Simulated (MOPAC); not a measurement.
Input for MOPAC: AM1 on C4H10O (SMILES CCC(C)O).

```
AM1 1SCF PRECISE CHARGE=0 THREADS=1
C4H10O

C      1.95444649 1    -0.31205805 1     0.13175447 1
C      0.70748514 1     0.33102756 1    -0.46539193 1
C     -0.58562190 1    -0.08483962 1     0.23382342 1
C     -1.80308179 1     0.64480757 1    -0.31634550 1
O     -0.77433307 1    -1.50295111 1     0.18453708 1
H      1.87908433 1    -1.39924450 1     0.10814604 1
H      2.85151832 1    -0.01793705 1    -0.41566605 1
H      2.08597774 1    -0.01217562 1     1.17416738 1
H      0.62330120 1     0.07357188 1    -1.52854738 1
H      0.79074974 1     1.42135926 1    -0.42233743 1
H     -0.49160752 1     0.12964180 1     1.30235984 1
H     -1.70567739 1     1.72477379 1    -0.18787930 1
H     -1.91988411 1     0.44574836 1    -1.38618894 1
H     -2.70790833 1     0.31439725 1     0.19426785 1
H     -0.90444882 1    -1.75612152 1    -0.73722006 1
```

Program output:

```
*******************************************************************************
 **                                                                           **
 **                              MOPAC v23.2.5                                **
 **                                                                           **
 *******************************************************************************
 ** MOPAC's Digital Object Identifier: https://doi.org/10.5281/zenodo.6511958 **
 **                                                                           **
 ** Please cite the open-source release paper for use of this MOPAC version:  **
 ** J. E. Moussa and J. J. P. Stewart (2026)                                  **
 ** MOPAC: An open-source semiempirical molecular orbital program             **
 ** J. Open Source Softw., 11(119), 8025, https://doi.org/10.21105/joss.08025 **
 *******************************************************************************

                              AM1 CALCULATION RESULTS

 *******************************************************************************
 *  AM1        - The AM1 Hamiltonian to be used
 *
 *
 *
 *                 CHARGE ON SYSTEM = 0
 *
 *
 *
 *  PRECISE    - TIGHTER CRITERIA TO BE USED
 *  1SCF       - DO 1 SCF AND THEN STOP
 *  THREADS=1  - MULTI-THREADING NOT USED
 *  T=         - A TIME OF 172800.0 SECONDS REQUESTED
 *  DUMP=N     - RESTART FILE WRITTEN EVERY 7200.0 SECONDS REQUESTED
 *******************************************************************************
AM1 1SCF PRECISE CHARGE=0 THREADS=1
 C4H10O

   ATOM   CHEMICAL          X               Y               Z
  NUMBER   SYMBOL      (ANGSTROMS)     (ANGSTROMS)     (ANGSTROMS)

     1       C          1.95444649  *  -0.31205805  *   0.13175447  *
     2       C          0.70748514  *   0.33102756  *  -0.46539193  *
     3       C         -0.58562190  *  -0.08483962  *   0.23382342  *
     4       C         -1.80308179  *   0.64480757  *  -0.31634550  *
     5       O         -0.77433307  *  -1.50295111  *   0.18453708  *
     6       H          1.87908433  *  -1.39924450  *   0.10814604  *
     7       H          2.85151832  *  -0.01793705  *  -0.41566605  *
     8       H          2.08597774  *  -0.01217562  *   1.17416738  *
     9       H          0.62330120  *   0.07357188  *  -1.52854738  *
    10       H          0.79074974  *   1.42135926  *  -0.42233743  *
    11       H         -0.49160752  *   0.12964180  *   1.30235984  *
    12       H         -1.70567739  *   1.72477379  *  -0.18787930  *
    13       H         -1.91988411  *   0.44574836  *  -1.38618894  *
    14       H         -2.70790833  *   0.31439725  *   0.19426785  *
    15       H         -0.90444882  *  -1.75612152  *  -0.73722006  *



          CARTESIAN COORDINATES

    NO.       ATOM           X           Y           Z

     1         C          1.9544     -0.3121      0.1318
     2         C          0.7075      0.3310     -0.4654
     3         C         -0.5856     -0.0848      0.2338
     4         C         -1.8031      0.6448     -0.3163
     5         O         -0.7743     -1.5030      0.1845
     6         H          1.8791     -1.3992      0.1081
     7         H          2.8515     -0.0179     -0.4157
     8         H          2.0860     -0.0122      1.1742
     9         H          0.6233      0.0736     -1.5285
    10         H          0.7907      1.4214     -0.4223
    11         H         -0.4916      0.1296      1.3024
    12         H         -1.7057      1.7248     -0.1879
    13         H         -1.9199      0.4457     -1.3862
    14         H         -2.7079      0.3144      0.1943
    15         H         -0.9044     -1.7561     -0.7372

  H: (AM1): M.J.S. DEWAR ET AL, J. AM. CHEM. SOC. 107 3902-3909 (1985)
  C: (AM1): M.J.S. DEWAR ET AL, J. AM. CHEM. SOC. 107 3902-3909 (1985)
  O: (AM1): M.J.S. DEWAR ET AL, J. AM. CHEM. SOC. 107 3902-3909 (1985)

           Empirical Formula: C4 H10 O  =    15 atoms



      MOLECULAR POINT GROUP   :   C1


      RHF CALCULATION, NO. OF DOUBLY OCCUPIED LEVELS = 16


 -------------------------------------------------------------------------------
 AM1 1SCF PRECISE CHARGE=0 THREADS=1
 C4H10O



     1SCF WAS SPECIFIED, SO BFGS WAS NOT USED
     SCF FIELD WAS ACHIEVED


                              AM1 CALCULATION
                                                       MOPAC v23.2.5 Linux




          FINAL HEAT OF FORMATION =        -72.59392 KCAL/MOL =    -303.73296 KJ/MOL


          COSMO AREA              =        124.63 SQUARE ANGSTROMS
          COSMO VOLUME            =        113.04 CUBIC ANGSTROMS

          IONIZATION POTENTIAL    =         11.022988 EV
          HOMO LUMO ENERGIES (EV) =        -11.023  3.527
          NO. OF FILLED LEVELS    =         16
          MOLECULAR WEIGHT        =         74.1224         POINT GROUP:  C1

          MOLECULAR DIMENSIONS (Angstroms)

            Atom       Atom       Distance
            H    14    H     7     5.60265
            H    12    H    15     3.45456
            H     8    H    13     2.98708


          SCF CALCULATIONS        =          1





   ATOM   CHEMICAL          X               Y               Z
  NUMBER   SYMBOL      (ANGSTROMS)     (ANGSTROMS)     (ANGSTROMS)

     1       C          1.95444649  *  -0.31205805  *   0.13175447  *
     2       C          0.70748514  *   0.33102756  *  -0.46539193  *
     3       C         -0.58562190  *  -0.08483962  *   0.23382342  *
     4       C         -1.80308179  *   0.64480757  *  -0.31634550  *
     5       O         -0.77433307  *  -1.50295111  *   0.18453708  *
     6       H          1.87908433  *  -1.39924450  *   0.10814604  *
     7       H          2.85151832  *  -0.01793705  *  -0.41566605  *
     8       H          2.08597774  *  -0.01217562  *   1.17416738  *
     9       H          0.62330120  *   0.07357188  *  -1.52854738  *
    10       H          0.79074974  *   1.42135926  *  -0.42233743  *
    11       H         -0.49160752  *   0.12964180  *   1.30235984  *
    12       H         -1.70567739  *   1.72477379  *  -0.18787930  *
    13       H         -1.91988411  *   0.44574836  *  -1.38618894  *
    14       H         -2.70790833  *   0.31439725  *   0.19426785  *
    15       H         -0.90444882  *  -1.75612152  *  -0.73722006  *

                             CARTESIAN COORDINATES

   1    C        1.954446490    -0.312058050     0.131754470
   2    C        0.707485140     0.331027560    -0.465391930
   3    C       -0.585621900    -0.084839620     0.233823420
   4    C       -1.803081790     0.644807570    -0.316345500
   5    O       -0.774333070    -1.502951110     0.184537080
   6    H        1.879084330    -1.399244500     0.108146040
   7    H        2.851518320    -0.017937050    -0.415666050
   8    H        2.085977740    -0.012175620     1.174167380
   9    H        0.623301200     0.073571880    -1.528547380
  10    H        0.790749740     1.421359260    -0.422337430
  11    H       -0.491607520     0.129641800     1.302359840
  12    H       -1.705677390     1.724773790    -0.187879300
  13    H       -1.919884110     0.445748360    -1.386188940
  14    H       -2.707908330     0.314397250     0.194267850
  15    H       -0.904448820    -1.756121520    -0.737220060


           Empirical Formula: C4 H10 O  =    15 atoms



      MOLECULAR POINT GROUP   :   C1


                  EIGENVALUES
 -38.84610 -33.81607 -30.83558 -24.93179 -22.21531 -17.23128 -16.75801 -15.58722
 -14.39621 -14.29267 -13.22497 -12.80623 -12.73345 -11.90251 -11.66687 -11.02299
   3.52658   3.55688   4.06124   4.06653   4.22849   4.53228   4.60803   4.77070
   4.83244   4.99425   5.08308   5.17414   5.36620   6.38439


              NET ATOMIC CHARGES AND DIPOLE CONTRIBUTIONS

  ATOM NO.   TYPE          CHARGE      No. of ELECS.   s-Pop       p-Pop
    1          C          -0.202472        4.2025     1.21427     2.98820
    2          C          -0.184627        4.1846     1.21918     2.96545
    3          C           0.027263        3.9727     1.21717     2.75556
    4          C          -0.241421        4.2414     1.22284     3.01858
    5          O          -0.327021        6.3270     1.87453     4.45249
    6          H           0.083210        0.9168     0.91679
    7          H           0.070860        0.9291     0.92914
    8          H           0.072456        0.9275     0.92754
    9          H           0.074379        0.9256     0.92562
   10          H           0.083001        0.9170     0.91700
   11          H           0.109417        0.8906     0.89058
   12          H           0.081725        0.9183     0.91828
   13          H           0.070756        0.9292     0.92924
   14          H           0.088400        0.9116     0.91160
   15          H           0.194074        0.8059     0.80593
 DIPOLE           X         Y         Z       TOTAL
 POINT-CHG.     0.114     1.028    -0.477     1.139
 HYBRID        -0.079     0.165    -0.667     0.692
 SUM            0.036     1.193    -1.144     1.654


          ATOMIC ORBITAL ELECTRON POPULATIONS

     Atom    s        px        py        pz
    1  C   1.21427   0.95990   1.01889   1.00941
    2  C   1.21918   0.95204   1.01249   1.00092
    3  C   1.21717   0.92247   0.82070   1.01240
    4  C   1.22284   0.99001   1.01284   1.01573
    5  O   1.87453   1.94846   1.20957   1.29447
    6  H   0.91679
    7  H   0.92914
    8  H   0.92754
    9  H   0.92562
   10  H   0.91700
   11  H   0.89058
   12  H   0.91828
   13  H   0.92924
   14  H   0.91160
   15  H   0.80593

 **********************
 *                    *
 * JOB ENDED NORMALLY *
 *                    *
 **********************




 == MOPAC DONE ==
```

The run finished.

Cost: about 0.020 core-seconds (a rough figure).
